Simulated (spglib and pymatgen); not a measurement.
Simulated powder pattern, Cu Kα1, λ = 1.54056 Å (kinematic, ideal powder, no thermal factors, no anomalous dispersion; the 14 strongest lines at most, above 1 %, up to 2θ = 90°):

```
2θ (°)  I/Imax (%)
------  ----------
26.46           55
28.05           36
29.77           34
32.08           35
32.61           39
33.76          100
35.27           63
35.85           98
36.47           43
36.77           35
39.06           22
49.19           20
51.33           42
62.30           19
```

Task: Which structure gives this pattern?
A. Dy8Rh5C12, C2/m (No. 12), a = 27.9402 Å, b = 3.5570 Å, c = 7.4184 Å, α = γ = 90.00°, β = 93.95°
B. Dy2Si5Rh3, Ibam (No. 72), a = 9.8923 Å, b = 11.6191 Å, c = 5.7609 Å, α = β = γ = 90.00°
C. Dy2Si5Rh3, C2/c (No. 15), a = 11.0584 Å, b = 11.7602 Å, c = 5.6530 Å, α = γ = 90.00°, β = 118.11°
D. Dy(BRh)4, P4₂/nmc, origin choice 1 (No. 137), a = b = 5.3426 Å, c = 7.4625 Å, α = β = γ = 90.00°

Result: A, Dy8Rh5C12, C2/m (No. 12), a = 27.9402 Å, b = 3.5570 Å, c = 7.4184 Å, α = γ = 90.00°, β = 93.95°

Other candidates: Dy2Si5Rh3, DFT-relaxed, Materials Project mp-14245; Dy(BRh)4, DFT-relaxed, Materials Project mp-1105740; Dy2Si5Rh3, DFT-relaxed, Materials Project mp-1188825.

The structure is the DFT-relaxed one (GGA, GGA+U or r2SCAN) of Materials Project entry mp-1192193. By spglib and pymatgen, symprec 0.01 Å.
